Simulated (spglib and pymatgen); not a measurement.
# MgS: a form to analyse

```
MgS
1.0
    4.03462     0.00000     0.00000
   -2.01731     3.49408     0.00000
    0.00000     0.00000     6.43229
Mg S
2 2
Direct
  0.66667   0.33333   0.49575
  0.33333   0.66667   0.99575
  0.33333   0.66667   0.37924
  0.66667   0.33333   0.87924
```

Problem. Compute the reciprocal basis b1, b2, b3 (a_i·b_j = 2π δ_ij).

Solution. rows in 1/Å:
```
1.5573  0.8991  0.0000
0.0000  1.7982  0.0000
0.0000  0.0000  0.9768
```

Zone volume 2.736 Å⁻³.

Problem. Reduce the Γ-centred 12×12×8 Monkhorst–Pack mesh by symmetry and time reversal: how many points are left?

Solution. 95 of 1152.

Structure: Materials Project mp-1185942, relaxed with DFT. (spglib and pymatgen; tolerance 0.01 Å.)
